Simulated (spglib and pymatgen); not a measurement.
LiSn2(PO4)3: one structure

Space group R-3c, hexagonal axes (No. 167); a = b = 8.6588 Å, c = 21.3156 Å, α = β = 90.00°, γ = 120.00°

| atom | site | symmetry | x | y | z |
|---|---|---|---|---|---|
| Li | 6b | -3. | 0.0000 | 0.0000 | 0.0000 |
| Sn | 12c | 3. | 0.0000 | 0.0000 | 0.1420 |
| P | 18e | .2 | 0.2946 | 0.2946 | 0.2500 |
| O | 36f | 1 | 0.1971 | 0.1979 | 0.1909 |
| O | 36f | 1 | 0.1863 | 0.0193 | 0.0790 |

### Question
Which lines does a powder of this crystal give with neutron radiation (λ = 1.5401 Å)?

### Answer
Simulated powder pattern, neutron, λ = 1.5401 Å (kinematic, ideal powder, no thermal factors, coherent scattering alone; the 30 strongest lines at most, above 1 %, up to 2θ = 90°):

```tsv
2θ (°)	I/Imax (%)	hkl
14.43	14	(0 1 -1 2)
20.42	23	(1 0 -1 4)
24.04	100	(1 1 -2 3)
25.04	8.8	(0006)
29.09	16	(0 2 -2 4)
31.82	23	(2 1 -3 1)
35.72	15	(0 1 -1 8)
41.68	15	(2 2 -4 0)
43.58	17	(2 1 -3 7)
43.66	31	(2 2 -4 3)
46.74	31	(1 2 -3 8)
48.66	14	(3 1 -4 5)
49.24	10	(2 2 -4 6)
49.30	13	(0 4 -4 2)
53.28	18	(1 3 -4 7)
53.75	24	(2 1 -3 10)
56.15	28	(4 1 -5 0)
57.55	13	(1 2 -3 11)
57.75	10	(1 4 -5 3)+(4 1 -5 3)
65.80	15	(3 1 -4 11)
68.22	9.8	(2 2 -4 12)
69.55	20	(1 1 -2 15)
72.20	22	(5 0 -5 8)
72.28	14	(5 1 -6 4)
76.07	34	(6 0 -6 0)
79.68	20	(1 5 -6 8)
80.82	18	(2 2 -4 15)
81.12	29	(0 0 0 18)+(3 4 -7 5)
84.74	16	(4 3 -7 7)
86.99	17	(3 4 -7 8)
```

Coordinates from mp-562473 of the Materials Project (computed, not measured). Worked out with spglib and pymatgen to 0.01 Å.
